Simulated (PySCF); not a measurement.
Gas-phase reaction: NO2 + N → 2 NO

Computed with PySCF and rigid-rotor harmonic-oscillator thermochemistry at 1 bar. The comparison is the NASA 1993 polynomial table, which mixes measured and estimated data. † marks an energy on the PBE0/def2-TZVP geometry and frequencies; other levels use their own. CCSD(T) freezes the core. 6-31G* has spherical d functions here. Open shells (unrestricted): NO2 (multiplicity 2), N (multiplicity 4), NO (multiplicity 2, electronic degeneracy 4). Spin-orbit splitting is ignored; it lowers the true energy and changes the entropy of NO. B3LYP is the form with VWN-RPA correlation. CCSD(T) isn't extrapolated to the basis-set limit; its ΔH°(298 K) is -302.8 kJ in def2-SVP and -309.9 kJ in def2-TZVPP. The harmonic model lacks anharmonicity and excited electronic states, which grow with temperature; levels with a mode under 35 cm⁻¹ are left out.

```
level                ΔH°(298 K), kJ  minus table  ΔG°(1200 K), kJ
-------------------  --------------  -----------  ---------------
table                        -324.3            -           -355.9
B3LYP/6-31G*                 -311.4         12.9           -343.5
CCSD(T)/def2-TZVPP†          -309.9         14.4           -342.4
HF/def2-TZVP†                -215.8        108.5           -248.3
M06-2X/def2-TZVP†            -329.4         -5.1           -362.0
ωB97M-V/def2-TZVP†           -332.8         -8.5           -365.4
```
